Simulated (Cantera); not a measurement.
Feed: 1 mol LiCl, 0.046 mol HF, 91 mol N2, held at 802 °C and 0.530 bar.

These are equilibrium values from Cantera (NASA tables, ideal gas, pure condensed phases), not measurements of a reactor. Candidate condensed phases: Li, LiCl, LiF, LiH, Li3N, NH4Cl; 36 gas species. Mutual solubility and eutectic melting of coexisting phases are not modelled. Equilibrium is a limit: real reactors are often held back by kinetics, nucleation or transport.

Base state: N2 0.996, Li2Cl2 0.00205, LiCl 0.00173, HCl 0.000382, HF 0.000121, Li3Cl3 8.49e-5, Li2F2 1.54e-5, LiF 1.05e-5 (mole fractions); condensed: LiCl(l) + LiF(s).

Question: What changes in the equilibrium state with this change: pressure from 0.530 bar to 13.3 mbar?

Answer: 
```
species         before     after
------------  --------  --------
N2               0.996     0.990
LiCl           0.00173   0.00825
Li2Cl2         0.00205   0.00117
Li3Cl3         8.49e-5   5.79e-6
LiF            1.05e-5  0.000135
Li2F2          1.54e-5   6.39e-5
HF            0.000121  0.000231
LiCl(l), mol     0.408         0
LiF(s), mol     0.0307         0
```

Question: What changes in the equilibrium state with this change: temperature from 802 °C to 527 °C?

Answer: 
```csv
species,before,after
N2,0.996,0.999
HCl,0.000382,0.000477
HF,0.000121,2.85e-5
Li2Cl2,0.00205,2.70e-6
LiCl,0.00173,1.28e-6
Li2F2,1.54e-5,<1e-9
LiF,1.05e-5,<1e-9
Li3Cl3,8.49e-5,2.36e-7
"LiCl(l), mol",0.408,0
"LiF(s), mol",0.0307,0.0434
"LiCl(s), mol",0,0.956
```
